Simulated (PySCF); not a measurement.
**From computed data to an observable: refractive index and permittivity of the vapour**

ReO2F, SMILES [O]=[Re](=[O])[F] (connectivity only; charge and spin as stated), neutral, multiplicity 3.

The structure is a stationary point at B3LYP-D3(BJ)/def2-TZVP. The multiplicity is an assumed one; other spin states were not compared. The def2 effective core potentials stand for the cores of Re; spin–orbit coupling is left out.

PBE/def2-TZVPD run with PySCF gives a mean static polarisability of 44.3 bohr³ and a dipole moment of 0.37 D. Take an ideal gas at 298.15 K and 0.01 bar, whether or not the substance is that volatile.

Question: Work out n − 1 in the optical limit and the static ε − 1.

Answer: 
Polarisability volume α' = 44.3 × 0.148185 = 6.56 Å³. Number density N = p/kT = 2.43e-7 Å⁻³.
Dilute limit of Lorentz–Lorenz: n − 1 = 2π N α' = 1.0e-5.
Orientation term of Debye: μ²/(3kT) = 8.098 Å³ × μ²(D²) = 1.11 Å³.
ε − 1 = 4π N (α' + μ²/3kT) = 2.3e-5. Orientation of the dipole supplies 14 % of the static response; it can't follow optical fields. Vibrational polarisation and dispersion are left out.
